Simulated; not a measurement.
Input and output of a self-consistent single point for a (001) slab of HgTe (cut from a parent of space group no. 216; 8 atoms in the cell).

Method: PBE with spin-orbit coupling, PAW files (plane waves).

```
HgTe
1.0
    4.73975     0.00000     0.00000
   -4.73975     4.73975     0.00000
    0.00000     0.00000    23.51500
Hg Te
4 4
Direct
  0.00000   0.00000   0.46502
  0.00000   0.50000   0.32511
  0.00000   0.00000   0.74484
  0.00000   0.50000   0.60493
  0.50000   0.50000   0.39507
  0.50000   0.00000   0.25516
  0.50000   0.50000   0.67489
  0.50000   0.00000   0.53498
```

Reference input (self-consistent single point, DFT, PBE, plane waves, PAW files): basis.ecutwfc = 420 eV; kpoints.mp_grid.grid = 5 5 1; hamiltonian.xc = pbe; hamiltonian.pseudopotentials = {kind: paw} (the program's default PAW files); scf.occupations.method = gaussian; scf.occupations.width = 0.1 eV; efield.axis = 3; efield.dipole_correction = true. This run's input differs from it in these lines:

```diff
@@ -20,3 +20,6 @@
   xc: pbe
-  pseudopotentials: { paw: { folder: ./paw }, kind: paw }
+  pseudopotentials: { paw: { folder: ./paw }, kind: paw_fr }
+magnetization:
+  noncollinear: true
+  spin_orbit: true
 efield:
```

The program printed (abridged):

```
SCF iter   1: F=—  HF=-83357.219206 eV  |F-HF|=—  |Δ(HF+E_count)|=         —  Δρ=2.05e-2  dr2=1.75e1  dr2_m=0.00e0 (ungated)  ethr=3.10e-3  |M|=0.00e0 ∫|m|=0.00e0 μB  |m|>n=0.0e0 m-floor=0.0e0 τ_xc=0.0e0  β_m=1.00  p=0.000 e·Å  D=1.71e-6 V/Å  [...]
all-band conjugate gradients solve this SCF's bands
efield: sawtooth ramp at fractional position 0.9500 (placed from the atoms, in the widest stretch of the axis that holds none …
   [... lines left out ...]
WARN: efield: at this solve's end the planar-averaged density reaches 3.18e-5 e/Å³ inside the ramp window [0.9075, 0.0925] (bound 1e-5 e/Å³) …
SCF 1 converged in 13 iterations: F = -83355.695436 eV  dr2 = 7.77e-8
Magnetization: |M| = 0.0000 μB,  M = (+0.0000, +0.0000, +0.0000) μB
Absolute magnetization: 0.0000 μB (∫|m|)
  site 0: m = (+0.0000, +0.0000, +0.0000) μB, |m| = 0.0000 μB  (R = 1.19 Å)
  site 1: m = (+0.0000, +0.0000, +0.0000) μB, |m| = 0.0000 μB  (R = 1.19 Å)
  site 2: m = (+0.0000, +0.0000, +0.0000) μB, |m| = 0.0000 μB  (R = 1.19 Å)
  site 3: m = (+0.0000, +0.0000, +0.0000) μB, |m| = 0.0000 μB  (R = 1.19 Å)
  site 4: m = (+0.0000, +0.0000, +0.0000) μB, |m| = 0.0000 μB  (R = 1.19 Å)
  site 5: m = (+0.0000, +0.0000, +0.0000) μB, |m| = 0.0000 μB  (R = 1.19 Å)
  site 6: m = (+0.0000, +0.0000, +0.0000) μB, |m| = 0.0000 μB  (R = 1.19 Å)
  site 7: m = (+0.0000, +0.0000, +0.0000) μB, |m| = 0.0000 μB  (R = 1.19 Å)
Free energy (F): -83355.695436 eV
   [... lines left out ...]
Fermi energy:    1.915025 eV
Levels:          The Fermi level and band energies are counted from a zero that moves with the ramp; work functions are not
   [... lines left out ...]
  atom   2  Hg     0.00000000     0.00000000    -0.54154965
  atom   3  Hg     0.00000000     0.00000000     0.03187870
  atom   4  Hg     0.00000000     0.00000000    -0.16118150
  atom   5  Te     0.00000000     0.00000000     0.27856906
  atom   6  Te     0.00000000     0.00000000     0.42415239
  atom   7  Te     0.00000000     0.00000000     0.02111570
  atom   8  Te     0.00000000     0.00000000     0.16104854
```

The run converged in 13 iterations. Against the reference run the largest force goes from 0.571 to 0.542 eV/Å.

The starting cell comes from a database of computed structures (which also holds hypothetical and non-ambient phases and stackings), without a prior relaxation at this level. The slab is cut from that crystal, and its faces are unrelaxed. Its lattice was rescaled in the plane by a random factor within 2.5 % of one.

Cost on one core of a shared machine: roughly 3 min.

Keys are those of the program.
